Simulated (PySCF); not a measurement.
Gas-phase reaction: MoOF4 + 2 NF3 = MoF6 + 4 F + N2O

Method: PySCF energies plus ideal-gas RRHO corrections (1 bar). † marks an energy on the PBE0/def2-TZVP geometry and frequencies; other levels use their own. Open shells (unrestricted): F (multiplicity 2, electronic degeneracy 6); the rest are closed-shell singlets. Spin-orbit splitting is ignored; it lowers the true energy and changes the entropy of F. B3LYP is the form with VWN-RPA correlation. Mo: scalar-relativistic def2 core potential, no spin-orbit coupling. The harmonic model lacks anharmonicity and excited electronic states, which grow with temperature; levels with a mode under 35 cm⁻¹ are left out. Soft modes under 120 cm⁻¹ make the harmonic entropy rough for MoOF4, MoF6.

| level | ΔE electronic, kJ | ΔH°(298 K), kJ | ΔS°(298 K), J/K | ΔG°(600 K), kJ |
|---|---|---|---|---|
| B3LYP/def2-TZVP† | 394 | 386 | 356 | 169 |
| PBE0/def2-QZVP† | 410 | 403 | 356 | 186 |
| PBE0/def2-TZVP | 419 | 412 | 356 | 195 |
| r2SCAN/def2-TZVP† | 421 | 414 | 356 | 197 |
| ωB97M-V/def2-TZVP† | 448 | 440 | 356 | 223 |
| ωB97X-V/def2-TZVP† | 454 | 447 | 356 | 230 |
ΔH° is lowest at B3LYP/def2-TZVP† and highest at ωB97X-V/def2-TZVP†. No reference value is set beside these.
